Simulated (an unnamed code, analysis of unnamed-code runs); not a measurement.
## CsLiBr2(101): segregation of K_Cs

Question: does neutral K_Cs prefer the (101) surface of CsLiBr2 or the inside, and by how much? The same defect is put at one site in each of several layers from the top towards the middle of one slab. Model: a cell of 48 host atoms with 1 Cs taken out and 1 K put in.

Calculated with the unnamed code; plane-wave PAW DFT, PBEsol; a slab with vacuum, neutral defects.

Report form: the programs' logs are mostly left out.

## 1. Set-up

The cell holds 48 atoms: 11 Cs, 12 Li, 24 Br and 1 K. Cell: a = 10.362 Å, b = 11.201 Å, c = 26.000 Å, α = 90.0°, β = 90.0°, γ = 90.0°. It derives from CsLiBr2 (space group P4/nmm), repeated 2×1×1. Vacuum lies along c. Nearest the centre at fractional (0.750, 0.657, 0.675): K29 at 0.00 Å, Br45 at 3.28 Å, Br46 at 3.55 Å, Br22 at 3.56 Å, Br44 at 3.73 Å, Br48 at 3.76 Å, Li36 at 3.79 Å, Br23 at 3.97 Å.

Structure file:

```xyz
48
Lattice="10.3625 0.0000 0.0000 0.0000 11.2005 0.0000 0.0000 0.0000 26.0000" Properties=species:S:1:pos:R:3
Cs    2.5836    2.5742    8.5983
Cs    5.1835    9.4306    8.4534
Cs    2.5908    5.0478   13.1773
Cs    5.1819    0.5355   12.8205
Cs    2.5937    7.3489   17.5398
Cs    5.1874    3.0083   17.3990
Li    5.1827    5.9066    9.8511
Li    2.5940    6.1004    7.2285
Li    5.1823    8.2211   14.3874
Li    2.5926    8.5617   11.6044
Li    5.1818   10.6768   18.7678
Li    2.5945   10.8739   16.1439
Br    2.5923   10.7502   10.5008
Br    5.1753    1.1615    6.9813
Br    5.1845    5.9274    7.0929
Br    2.5915    6.6418    9.6119
Br    2.5946    1.8542   14.9667
Br    5.1777    3.7289   11.0328
Br    5.1835    7.8255   11.8200
Br    2.5934    8.9563   14.1718
Br    2.5915    4.4171   19.0110
Br    5.1842    6.0331   15.4935
Br    5.1833   10.1400   16.3835
Br    2.5915   -0.3572   18.9042
Cs    7.7658    2.5747    8.6003
Cs   10.3653    9.4255    8.4580
Cs    7.7718    5.0505   13.1724
Cs   10.3634    0.5380   12.8224
K     7.7718    7.3588   17.5395
Cs   10.3590    3.0112   17.3937
Li   10.3643    5.9067    9.8544
Li    7.7766    6.1000    7.2272
Li   10.3642    8.2258   14.3901
Li    7.7737    8.5621   11.6057
Li   10.3642   10.6805   18.7636
Li    7.7720   10.8783   16.1422
Br    7.7734   10.7496   10.5001
Br   10.3542    1.1552    6.9860
Br   10.3659    5.9243    7.0919
Br    7.7746    6.6376    9.6118
Br    7.7698    1.8577   14.9624
Br   10.3631    3.7280   11.0337
Br   10.3632    7.8260   11.8232
Br    7.7721    8.9591   14.1716
Br    7.7738    4.4309   19.0168
Br   10.3611    6.0378   15.4955
Br   10.3638   10.1501   16.3773
Br    7.7739   -0.3409   18.9005
```

The cell's shortest repeat is 10.4 Å.

## 2. The clean slab

The slab is cut stoichiometric, symmetric and without a dipole, at the in-plane lattice of the database's bulk structure, and all its atoms relax. Miller indices refer to pymatgen's conventional standard cell, whose axes can be ordered otherwise than in the space-group symbol.

Input file slab/input.yaml:

```yaml
crystal:
  lattice:
    - [5.181237, 0.0, 0.0]
    - [0.0, 11.200503, 0.0]
    - [0.0, 0.0, 26.0]
  atoms:
    - { symbol: Cs, position: [0.5, 0.2456522, 0.3321636] }
    - { symbol: Cs, position: [1.0, 0.824294, 0.314487] }
    - { symbol: Cs, position: [0.5, 0.4596415, 0.5088383] }
    - { symbol: Cs, position: [1.0, 0.0382832, 0.4911617] }
    - { symbol: Cs, position: [0.5, 0.6736307, 0.685513] }
    - { symbol: Cs, position: [1.0, 0.2522725, 0.6678364] }
    - { symbol: Li, position: [1.0, 0.5236367, 0.3820669] }
    - { symbol: Li, position: [0.5, 0.5463095, 0.2645837] }
    - { symbol: Li, position: [1.0, 0.737626, 0.5587416] }
    - { symbol: Li, position: [0.5, 0.7602987, 0.4412584] }
    - { symbol: Li, position: [1.0, 0.9516152, 0.7354163] }
    - { symbol: Li, position: [0.5, 0.974288, 0.6179331] }
    - { symbol: Br, position: [0.5, 0.9580551, 0.3968079] }
    - { symbol: Br, position: [1.0, 0.1118912, 0.2498426] }
    - { symbol: Br, position: [1.0, 0.4814758, 0.2791566] }
    - { symbol: Br, position: [0.5, 0.5884704, 0.367494] }
    - { symbol: Br, position: [0.5, 0.1720443, 0.5734826] }
    - { symbol: Br, position: [1.0, 0.3258804, 0.4265174] }
    - { symbol: Br, position: [1.0, 0.6954651, 0.4558313] }
    - { symbol: Br, position: [0.5, 0.8024597, 0.5441687] }
    - { symbol: Br, position: [0.5, 0.3860336, 0.7501574] }
    - { symbol: Br, position: [1.0, 0.5398697, 0.6031921] }
    - { symbol: Br, position: [1.0, 0.9094543, 0.632506] }
    - { symbol: Br, position: [0.5, 0.0164489, 0.7208434] }
basis:
  ecutwfc: 420
  xc_grid: 2
hamiltonian:
  xc: pbesol
kpoints:
  mp_grid: { grid: [4, 2, 1] }
scf:
  occupations: { method: fermi_dirac, width: 0.01 }
  max_iter: 80
relax:
  f_tol: 0.01
  max_steps: 100
  random_displacement: { amplitude: 0.03, seed: 6079 }
output:
  forces: true
  eigenvalues: true
```

Command:

```bash
$ dft run input.yaml --threads 4 --pin off --max-ram 18841MiB --backend cpu --events-out ev --progress --plain --runs-dir out
```

The job ended after 4.5 min (4 threads of Arm Neoverse V2, shared host; peak memory 2.7 GiB).

Relaxation path:

| step | energy less that of the first step (eV) | largest force component (eV/Å) |
| --- | --- | --- |
| 1 | 0.0000 | 0.5259 |
| 2 | -0.5069 | 0.4724 |
| 3 | -0.8285 | 0.1725 |
| 4 | -0.9213 | 0.1187 |
| 5 | -0.9265 | 0.0672 |
| 6 | -0.9462 | 0.0541 |
| 7 | -0.9455 | 0.0523 |
| 8 | -0.9540 | 0.0092 |
| 9 | -0.9550 | 0.0065 |
| 10 | -0.9550 | 0.0170 |
| 11 | -0.9553 | 0.0025 |
| 12 | -0.9554 | 0.0022 |

Relaxation steps 7, 10 were tried and not accepted.

The atoms that moved most (Å, from the sites as typed, ahead of the random displacement, the mean shift of all atoms taken out):

| atom | dx | dy | dz | length |
| --- | --- | --- | --- | --- |
| Br15 | 0.000 | 0.538 | -0.166 | 0.563 |
| Br24 | 0.000 | -0.538 | 0.166 | 0.563 |
| Br21 | 0.001 | 0.095 | -0.489 | 0.498 |
| Br14 | 0.000 | -0.095 | 0.489 | 0.498 |
| Li11 | 0.000 | 0.016 | -0.351 | 0.351 |
| Li8 | 0.000 | -0.016 | 0.351 | 0.351 |
| Cs2 | 0.001 | 0.195 | 0.280 | 0.341 |
| Cs5 | -0.001 | -0.195 | -0.280 | 0.341 |

The relaxed structure:

```
Cs Li Br
1.0
     5.18124    0.00000    0.00000
     0.00000   11.20050    0.00000
     0.00000    0.00000   26.00000
Cs Li Br
6 6 12
Direct
  0.50010 0.22998 0.33070
  0.00026 0.84196 0.32514
  0.50009 0.45068 0.50677
  0.00023 0.04774 0.49304
  0.50000 0.65649 0.67466
  0.00032 0.26845 0.66911
  0.00023 0.52732 0.37888
  0.50010 0.54514 0.27798
  0.00023 0.73409 0.55342
  0.50009 0.76434 0.44639
  0.00023 0.95332 0.72184
  0.50000 0.97111 0.62094
  0.50024 0.95965 0.40382
  0.00009 0.10363 0.26855
  0.00009 0.52978 0.27266
  0.50023 0.59256 0.36973
  0.50024 0.16557 0.57547
  0.00010 0.33285 0.42434
  0.00008 0.69874 0.45467
  0.50022 0.79970 0.54514
  0.50033 0.39480 0.73125
  0.00005 0.53878 0.59599
  0.99999 0.90585 0.63008
  0.50021 0.96869 0.72715
```

With the common shift taken out, atoms move by up to 0.56 Å from the bulk-cut sites, and by up to 0.49 Å along the normal.

On a dense mesh the slab's energy differs by under 1 meV an atom, so the sampling is kept; the layers are compared at one sampling, where most of this error should cancel, which was not tested.

## 3. Does the supercell reconstruct?

The clean supercell is relaxed from displaced atoms, since a reconstruction that only the larger cell allows would otherwise be counted to the defect.

Input file pristine.relax/input.yaml:

```yaml
crystal:
  lattice:
    - [10.362474, 0.0, 0.0]
    - [0.0, 11.200503, 0.0]
    - [0.0, 0.0, 26.0]
  atoms:
    - { symbol: Cs, position: [0.25004884, 0.22998258, 0.33069531] }
    - { symbol: Cs, position: [0.50013044, 0.84195705, 0.32514457] }
    - { symbol: Cs, position: [0.25004359, 0.45068209, 0.50676986] }
    - { symbol: Cs, position: [0.50011349, 0.04774008, 0.49304087] }
[... 38 atom lines left out ...]
    - { symbol: Br, position: [1.00003821, 0.6987357, 0.45467017] }
    - { symbol: Br, position: [0.75011084, 0.79970152, 0.5451394] }
    - { symbol: Br, position: [0.75016638, 0.39480387, 0.73125224] }
    - { symbol: Br, position: [1.00002658, 0.53877574, 0.59599344] }
    - { symbol: Br, position: [0.99999419, 0.90584709, 0.6300842] }
    - { symbol: Br, position: [0.75010547, -0.03131374, 0.72714888] }
basis:
  ecutwfc: 420
  xc_grid: 2
hamiltonian:
  xc: pbesol
kpoints:
  mp_grid: { grid: [2, 2, 1] }
scf:
  occupations: { method: fermi_dirac, width: 0.01 }
  max_iter: 100
output:
  forces: true
relax:
  f_tol: 0.015
  max_steps: 80
  random_displacement: { amplitude: 0.05, seed: 6088 }
```

The job ended after 2 min (4 threads; peak memory 11 GiB; 7.8 min of CPU time).

Atoms end at most 0.01 Å from the small cell's positions, so the small cell's structure is at least a local minimum.

## 4. The defect, layer by layer

Each layer's defect is relaxed from random displacements. Layer 1 is shown in full.

Input file layer1_M0.relax/input.yaml:

```yaml
crystal:
  lattice:
    - [10.362474, 0.0, 0.0]
    - [0.0, 11.200503, 0.0]
    - [0.0, 0.0, 26.0]
  atoms:
    - { symbol: Cs, position: [0.2493262, 0.22982453, 0.3307045] }
    - { symbol: Cs, position: [0.50022306, 0.84197688, 0.3251298] }
    - { symbol: Cs, position: [0.25002124, 0.45067214, 0.50681846] }
    - { symbol: Cs, position: [0.5000657, 0.04781438, 0.49309713] }
    - { symbol: Cs, position: [0.2502942, 0.65612585, 0.67460715] }
    - { symbol: Cs, position: [0.50059089, 0.26858234, 0.66919122] }
    - { symbol: Li, position: [0.50014011, 0.5273505, 0.37888792] }
    - { symbol: Li, position: [0.25032925, 0.54465449, 0.27801827] }
[... 36 atom lines left out ...]
    - { symbol: Br, position: [0.75018902, 0.39559633, 0.73141646] }
    - { symbol: Br, position: [0.99986452, 0.53906083, 0.59597913] }
    - { symbol: Br, position: [1.00012751, 0.90622124, 0.62989487] }
    - { symbol: Br, position: [0.7501933, -0.03043671, 0.72694052] }
basis:
  ecutwfc: 420
  xc_grid: 2
hamiltonian:
  xc: pbesol
kpoints:
  mp_grid: { grid: [2, 2, 1] }
scf:
  occupations: { method: fermi_dirac, width: 0.01 }
  max_iter: 80
output:
  forces: true
relax:
  f_tol: 0.03
  max_steps: 90
  random_displacement: { amplitude: 0.05, seed: 6080 }
```

Wall time 2.8 min (4 threads); peak memory 11 GiB; 11 min of CPU time.

Relaxation path:

| step | energy less that of the first step (eV) | largest force component (eV/Å) |
| --- | --- | --- |
| 1 | 0.0000 | 0.3341 |
| 2 | -0.1418 | 0.2355 |
| 3 | -0.2086 | 0.1179 |
| 4 | -0.2220 | 0.0732 |
| 5 | -0.2265 | 0.0222 |
| 6 | -0.2265 | 0.0222 |

The atoms that moved most (Å, from the sites as typed, ahead of the random displacement, the mean shift of all atoms taken out):

| atom | dx | dy | dz | length |
| --- | --- | --- | --- | --- |
| Br45 | 0.000 | 0.336 | -0.195 | 0.388 |
| K29 | 0.002 | -0.066 | -0.347 | 0.353 |
| Br48 | 0.001 | -0.335 | -0.035 | 0.337 |
| Li35 | 0.008 | -0.164 | -0.016 | 0.165 |
| Li11 | -0.004 | -0.161 | -0.022 | 0.162 |
| Br24 | 0.001 | -0.109 | 0.016 | 0.110 |
| Br23 | -0.021 | 0.069 | -0.059 | 0.093 |
| Br47 | 0.014 | 0.063 | -0.051 | 0.082 |

Neighbours of K29 at the end:

| atom | distance (Å) |
| --- | --- |
| Br45 | 3.006 |
| Br22 | 3.290 |
| Br46 | 3.290 |
| Br44 | 3.390 |
| Br48 | 3.639 |
| Li36 | 3.708 |
| Li9 | 3.935 |
| Li33 | 3.938 |

All relaxations:

| layer | depth (Å) | moment (μB) | outcome | structures computed | largest displacement from the input (Å) | time |
| --- | --- | --- | --- | --- | --- | --- |
| 1 | 1.48 | 0 | converged | 6 | 0.39 | 2.8 min |
| 2 | 5.84 | 0 | converged | 5 | 0.27 | 2.8 min |

The relaxation ends 4.7 meV an atom lower than the displaced start, with a largest force component of 0.022 eV/Å.

## 5. Energies and states

Single points on the relaxed structures give the energies, all at one sampling, and show where the defect's states lie.

Input file layer1_M0.point.pbesol/input.yaml:

```yaml
crystal:
  lattice:
    - [10.362474, 0.0, 0.0]
    - [0.0, 11.200503, 0.0]
    - [0.0, 0.0, 26.0]
  atoms:
    - { symbol: Cs, position: [0.24922534, 0.23126296, 0.33109913] }
    - { symbol: Cs, position: [0.49999921, 0.84290484, 0.3256841] }
[... 19 atom lines left out ...]
    - { symbol: Br, position: [0.50274991, 0.54230166, 0.59694759] }
[... 6 atom lines left out ...]
    - { symbol: K, position: [0.74964291, 0.65127918, 0.66118501] }
[... 14 atom lines left out ...]
    - { symbol: Br, position: [0.74963285, 0.79637144, 0.54676105] }
    - { symbol: Br, position: [0.74969611, 0.42568494, 0.72382846] }
    - { symbol: Br, position: [0.99672279, 0.54229525, 0.59705866] }
[... 1 atom line left out ...]
    - { symbol: Br, position: [0.74982271, -0.06020289, 0.7255229] }
basis:
  ecutwfc: 420
  xc_grid: 2
hamiltonian:
  xc: pbesol
kpoints:
  mp_grid: { grid: [2, 2, 1] }
scf:
  occupations: { method: fermi_dirac, width: 0.01 }
  max_iter: 100
output:
  forces: true
  eigenvalues: true
  eigenstates: { localisation: true }
  populations: true
  write_density: true
  write_potential: true
  volumetric_format: npy
checkpoint:
  write: "../layer1_M0.point.pbesol.run"
  compress: false
  write_wavefunctions: false
  write_every: 100000
```

Elapsed: 90 s, on 4 threads; peak memory 12 GiB.

States next to the filling edge at the first k-point, on the run's own zero (eigenstates.tsv). The participation number counts the atoms that a state is spread over, of 48; bands count from 0.

| spin | band | energy (eV) | occupation | participation | largest share on | share |
| --- | --- | --- | --- | --- | --- | --- |
| both | 150 | -1.543 | 2.00 | 3.0 | Br21 | 0.54 |
| both | 151 | -1.532 | 2.00 | 3.9 | Br38 | 0.33 |
| both | 152 | -1.514 | 2.00 | 2.3 | Br21 | 0.58 |
| both | 153 | -1.505 | 2.00 | 2.4 | Br38 | 0.46 |
| both | 154 | -1.453 | 2.00 | 2.2 | Br21 | 0.57 |
| both | 155 | -1.445 | 2.00 | 2.3 | Br38 | 0.47 |
| both | 156 | 1.945 | 0.00 | 32.2 | Li32 | 0.07 |
| both | 157 | 2.213 | 0.00 | 17.3 | Li11 | 0.11 |
| both | 158 | 2.768 | 0.00 | 7.3 | Li32 | 0.24 |
| both | 159 | 2.887 | 0.00 | 6.9 | Li11 | 0.25 |
| both | 160 | 2.966 | 0.00 | 25.2 | Li8 | 0.08 |

Under PBEsol, periodic cell with vacuum at the first k-point of a 2×2×1 Γ-centred mesh, the highest filled state is spread over 2 of 48 atoms, and the lowest empty one, 3.39 eV above it, is spread over 32 of 48 atoms.

Valence electrons by atom (Löwdin), nearest atoms first, with the excess over far atoms of the same element, which can also hold differences between inequivalent host sites (the log counts sites from 0):

| atom | distance from the centre (Å) | electrons | excess |
| --- | --- | --- | --- |
| K29 | 0.35 | 8.266 | - |
| Br45 | 2.89 | 7.721 | 0.080 |
| Br48 | 3.43 | 7.618 | -0.023 |
| Br46 | 3.50 | 7.633 | -0.008 |
| Br22 | 3.51 | 7.633 | -0.008 |
| Br44 | 3.67 | 7.578 | -0.062 |
| Li36 | 3.76 | 2.390 | 0.032 |
| Br47 | 4.05 | 7.586 | -0.055 |

Valence density in the cb plane at fractional x = 0.750, through the centre, with atoms of Cs and K and Li and Br within 0.45 Å of it. It is the smooth field of the valence electrons, not physical close to the nuclei.

Ten steps, logarithmic in the rise over the least value, from '0' (0.0 e/Å³) to '9' (7.2 e/Å³), each cell a mean:
```
45535542000000111699412455555310000000000000
45555532100122211476212455355310000000000000
34555421112344432110012355554310000000000000
12333221123555553210001234442100000000000000
01112575124553554210000112211000000000000000
01113897223555553211222100000000000000000000
22211564112455542113566420000000000000000000
54431100001223221125788631000000000000000000
55542100000011100026888741000000000000000000
34553100111110000014677521000000000000000000
55542101234432000001233222221000000000000000
55431113455553200000011344543100000000000000
22210024553454210000012455554310000000000000
00000014553554210000013554355310000000000000
00000013455553100000012455555310000000000000
11000001234432100000001345543200000000000000
42100000011111111100000122221000000000000000
53100000000113344321000000000000000000000000
53100000000134555531000000000000000000000000
43100000000245535542100000000000000000000000
31100000000235545542100000000000000000000000
11221100000124555431000001100000000000000000
23444311000012333221000123322100000000000000
35555531000001111365111345553210000000000000
```
Columns run along c (16.0 Å, from fractional 0.37 to 0.98 of the cell), rows up along b (11.2 Å). Atoms in or near the plane, at fractional coordinates: Cs at (0.51, 0.45), K at (0.66, 0.65), Li at (0.45, 0.76), Li at (0.62, 0.97), Br at (0.41, 0.96), Br at (0.37, 0.59), Br at (0.58, 0.16), Br at (0.55, 0.80), Br at (0.72, 0.43), Br at (0.73, 0.94).

Electrostatic potential energy in the cb plane at fractional x = 0.750, through the centre, with atoms of Cs and K and Li and Br within 0.45 Å of it. With pseudopotentials it is smooth inside the atoms' cores, unlike the true potential.

Ten even steps from '0' (-65 eV) to '9' (5 eV), each cell a mean:
```
83000499999999998634799840016999999999999999
84001699999999999766899820005999999999999999
98656899999988899988999962148999999999999999
99999889999721269999999998899999999999999999
99998657898400038999999999999999999999999999
99997535898510159999989999999999999999999999
99998767899876789998766899999999999999999999
77899989999999999986323589999999999999999999
01489999999999999986322589999999999999999999
00179999999999999998645789999999999999999999
00489999887789999999888999999999999999999999
77899998755568999999999998789999999999999999
99999997556557899999999851138999999999999999
99999997556557899999999820006999999999999999
99999998755568999999999841027999999999999999
99999999887889999999999987689999999999999999
89999999999999999999999999999999999999999999
68999999999999988999999999999999999999999999
68999999999997423799999999999999999999999999
78999999999995000389999999999999999999999999
89999999999995000489999999999999999999999999
99999999999998645899999999999999999999999999
99888999999999999989999999999999999999999999
96213799999999999766899986579999999999999999
```
Columns run along c (16.0 Å, from fractional 0.37 to 0.98 of the cell; values clipped at the 3rd and 97th percentile), rows up along b (11.2 Å). Atoms in or near the plane, at fractional coordinates: Cs at (0.51, 0.45), K at (0.66, 0.65), Li at (0.45, 0.76), Li at (0.62, 0.97), Br at (0.41, 0.96), Br at (0.37, 0.59), Br at (0.58, 0.16), Br at (0.55, 0.80), Br at (0.72, 0.43), Br at (0.73, 0.94).

Against the clean slab and Cs (bcc) and K (bcc):

| layer | depth (Å) | total moment (μB) | formation energy (eV) | against the deepest layer (eV) |
| --- | --- | --- | --- | --- |
| 1 | 1.48 | 0 | 0.16 | -0.12 |
| 2 | 5.84 | 0 | 0.28 | 0.00 |

## 6. What came out

| Item | Value |
| --- | --- |
| highest less deepest of the layers obtained (PBEsol) | -0.12 eV |
| layer of the lowest energy (PBEsol) | 1 |

**Reading.** Under PBEsol K_Cs is 0.12 eV lower in layer 1 than in layer 2, 5.8 Å down, so it segregates to the surface. At 600 K the Boltzmann factor between the best layer and the deepest is about 11 a site, entropy of vibration left out. The clean slab's gap at this sampling is 3.39 eV. Limits: neutral states alone; one site a layer, which need not be the same crystallographic site in every layer, at most four layers; one defect on one side of the slab, 10.4 Å from its images and with no dipole correction; the deepest layer of so thin a slab is not yet bulk, and the thickness was not varied; the in-plane lattice is the database's, not relaxed here; no adsorbates, no temperature.

[Logs are printed without paths, hosts, clocks, repeated set-up lines and the standing remarks that a program may print on its own settings, such as how far it seeks lower states.]

[Hosts, paths, dates, database ids (printed as entryN), source tags and the programs' standing remarks are cut or masked in the printed files.]

[Maps of the electrostatic potential energy from the unnamed code leave out the sawtooth potential of an applied field or a dipole correction, so their vacuum need not be flat.]
